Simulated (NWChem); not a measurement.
Species: CH₃Cl₂Sc; SMILES [CH3][Sc]([Cl])[Cl]

```xyz
7

Sc     0.3878    -0.0008     0.0174
Cl    -0.6052    -2.0574    -0.0130
Cl    -0.6113     2.0524    -0.0119
C      2.5220     0.0088     0.0163
H      2.9280     0.8444     0.6146
H      2.8941     0.1421    -1.0180
H      2.9433    -0.9378     0.3986
```
Atoms are numbered in this order, from 1.

Program: NWChem. Pople sets run with spherical d functions. All runs use the structure optimised with PBE0/def2-SVP. GIAO values for the isolated, static molecule; σ is the absolute isotropic shielding, δ = σ(reference) − σ with the isolated reference molecule computed at the same levels (13C: tetramethylsilane, 1H: tetramethylsilane).

For level B3LYP/6-31G*:

```
Item                     Result
-----------------------  ------
σ Sc1 (ppm)               157.9
σ Cl2 (ppm)               439.9
σ Cl3 (ppm)               440.2
δ C4 (ppm)                 55.9
δ H5 (rotor mean) (ppm)    1.01
```

Question: What are these values for level KT2/pcSseg-1?

Answer: 
| Quantity | Result |
|---|---|
| σ Sc1 (ppm) | -104.0 |
| σ Cl2 (ppm) | 359.0 |
| σ Cl3 (ppm) | 358.8 |
| δ C4 (ppm) | 62.5 |
| δ H5 (rotor mean) (ppm) | 1.60 |
